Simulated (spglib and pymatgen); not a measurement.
Space group P6/mmm (No. 191); a = b = 4.1758 Å, c = 4.1453 Å, α = β = 90.00°, γ = 120.00°

```tsv
atom	site	symmetry	x	y	z
Tb	1a	6/mmm	0.0000	0.0000	0.0000
Ga	2d	-6m2	0.3333	0.6667	0.5000
```

Q: Decompose the zone-centre vibrations into irreducible representations and say which are IR or Raman active.

A: Point group 6/mmm, 3 atoms in the primitive cell, 9 modes. Γ = B1g + E2g + 2A2u + 2E1u. Acoustic: A2u + E1u. IR active: A2u + E1u. Raman active: E2g. Silent: B1g. (Labels as in phonopy's character tables, standard setting.)

Q: Can this crystal be polar, piezoelectric or chiral, and how many independent tensor components has it?

A: 
| Property | Value |
|---|---|
| Point group | 6/mmm |
| Centre of inversion | yes |
| Chiral (Sohncke) group | no |
| Spontaneous polarisation | forbidden |
| Dielectric tensor | 2 independent; non-zero ε11, ε22, ε33 |
| Piezoelectric tensor | all zero |
| Elastic tensor | 5 independent; non-zero C11, C12, C13, C22, C23, C33, C44, C55, C66 |

(Cartesian frame: a along x, b in the xy plane; Voigt indices.)

The structure is the DFT-relaxed one (GGA, GGA+U or r2SCAN) of Materials Project entry mp-2684. (spglib and pymatgen; tolerance 0.01 Å.)
